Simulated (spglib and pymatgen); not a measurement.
Space group Pnma (No. 62); a = 6.845 Å, b = 3.232 Å, c = 8.931 Å, α = β = γ = 90.00°

```json
[
 {"atom": "Al", "site": "4c", "symmetry": ".m.", "x": "0.1332", "y": "0.2500", "z": "0.7772"},
 {"atom": "Au", "site": "4c", "symmetry": ".m.", "x": "0.1492", "y": "0.2500", "z": "0.0767"},
 {"atom": "Au", "site": "4c", "symmetry": ".m.", "x": "0.0854", "y": "0.2500", "z": "0.3845"}
]
```

Question: List all atoms of the conventional cell.

Answer: 12 atoms, in fractional coordinates:

```csv
atom,x,y,z
Al,0.1332,0.2500,0.7772
Al,0.3668,0.7500,0.2772
Al,0.6332,0.2500,0.7228
Al,0.8668,0.7500,0.2228
Au,0.1492,0.2500,0.0767
Au,0.3508,0.7500,0.5767
Au,0.6492,0.2500,0.4233
Au,0.8508,0.7500,0.9233
Au,0.0854,0.2500,0.3845
Au,0.4146,0.7500,0.8845
Au,0.5854,0.2500,0.1155
Au,0.9146,0.7500,0.6155
```

Structure: Materials Project mp-569558, relaxed with DFT. By spglib and pymatgen, symprec 0.01 Å.
